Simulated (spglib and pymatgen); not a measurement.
# Rb2Mn3Se4 in Ibam

Space group Ibam (No. 72); a = 6.205 Å, b = 11.857 Å, c = 14.241 Å, α = β = γ = 90.00°

```tsv
atom	site	symmetry	x	y	z
Rb	8j	..m	0.2637	0.3788	0.0000
Mn	8g	.2.	0.0000	0.2272	0.2500
Mn	4b	222	0.0000	0.5000	0.2500
Se	16k	1	0.2780	0.1328	0.1454
```

How many optical modes are there at Γ, of which symmetry, and which show in IR and Raman spectra?

Point group mmm, 18 atoms in the primitive cell, 54 modes. Γ = 6Ag + 8B1g + 6B2g + 7B3g + 5Au + 7B1u + 7B2u + 8B3u. Acoustic: B1u + B2u + B3u. IR active: 6B1u + 6B2u + 7B3u. Raman active: 6Ag + 8B1g + 6B2g + 7B3g. Silent: 5Au. (Labels as in phonopy's character tables, standard setting.)

Coordinates from mp-4052 of the Materials Project (computed, not measured). Analysis: spglib and pymatgen, 0.01 Å.
